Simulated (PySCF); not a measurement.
Computed shifts of a molecule C2H3BO3, KT2/pcSseg-1 in PySCF, GIAO, gas phase, equivalent atoms averaged, in ppm (number of nuclei): ¹³C: 218.4 (1), 86.4 (1). ¹H: 4.78 (2), 3.96 (1). References: ¹⁷O against H2O (σ = 330.4 ppm); ¹³C against TMS (σ = 185.1 ppm); ¹¹B against BF3 (σ = 89.8 ppm); ¹H against TMS (σ = 31.47 ppm), references at their B3LYP-D3(BJ)/def2-TZVP geometries, non-relativistic. Coordinates come from a PBE0-D3(BJ)/def2-SVP optimisation. Other conformers were not sampled.

Q: Which structure fits?
A) O=C1COB1O
B) O=C1CB(O)O1
C) OB1OC=CO1
D) C=C1OB(O)O1

A: A, O=C1COB1O
